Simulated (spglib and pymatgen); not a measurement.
```
CELL_PARAMETERS angstrom
      5.38596     0.00000     0.00000
      0.00000     5.56248     0.00000
     -5.37830     0.00000     7.71353
ATOMIC_POSITIONS crystal
  Ca 0.73704 0.05448 0.75063
  Ca 0.26296 0.94552 0.24937
  Ca 0.26296 0.55448 0.74937
  Ca 0.73704 0.44552 0.25063
  Cr 0.00000 0.50000 0.00000
  Cr 0.00000 0.00000 0.50000
  Ir 0.50000 0.50000 0.50000
  Ir 0.50000 0.00000 0.00000
  O  0.15919 0.52726 0.25142
  O  0.84081 0.47274 0.74858
  O  0.84081 0.02726 0.24858
  O  0.15919 0.97274 0.75142
  O  0.74986 0.79880 0.95216
  O  0.25014 0.20120 0.04784
  O  0.25014 0.29880 0.54784
  O  0.74986 0.70120 0.45216
  O  0.34999 0.79642 0.54712
  O  0.65001 0.20358 0.45288
  O  0.65001 0.29642 0.95288
  O  0.34999 0.70358 0.04712
```

Task: Write the same structure as an XYZ file.

Result: 
```xyz
20
Lattice="5.3860 0.0000 0.0000 0.0000 5.5625 0.0000 -5.3783 0.0000 7.7135" Properties=species:S:1:pos:R:3 pbc="T T T"
Ca    -0.0674     0.3030     5.7900
Ca     0.0751     5.2594     1.9235
Ca    -2.6140     3.0843     5.7803
Ca     2.6217     2.4782     1.9332
Cr     0.0000     2.7812     0.0000
Cr    -2.6891     0.0000     3.8568
Ir     0.0038     2.7812     3.8568
Ir     2.6930     0.0000     0.0000
O     -0.4948     2.9329     1.9393
O      0.5025     2.6296     5.7742
O      3.1916     0.1516     1.9174
O     -3.1840     5.4108     5.7961
O     -1.0823     4.4433     7.3445
O      1.0899     1.1192     0.3690
O     -1.5992     1.6621     4.2258
O      1.6069     3.9004     3.4878
O     -1.0575     4.4301     4.2202
O      1.0652     1.1324     3.4933
O     -1.6239     1.6488     7.3501
O      1.6316     3.9136     0.3635
```

The structure is the DFT-relaxed one (GGA, GGA+U or r2SCAN) of Materials Project entry mp-1367307. Worked out with spglib and pymatgen to 0.01 Å.
